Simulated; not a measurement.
Species: CH3BrSi, SMILES `C=[SiH]Br` (charge 0, multiplicity 1), formula CH3BrSi.

How many basis functions does frozen-core CCSD(T)/def2-TZVPP // PBE0-D3(BJ)/def2-TZVP use, how many core orbitals are frozen, and how many electrons are correlated?

163 basis functions and 15 frozen orbitals, which leaves 28 correlated electrons (filled d shells below the valence shell are correlated). Core time is of the order of seconds.
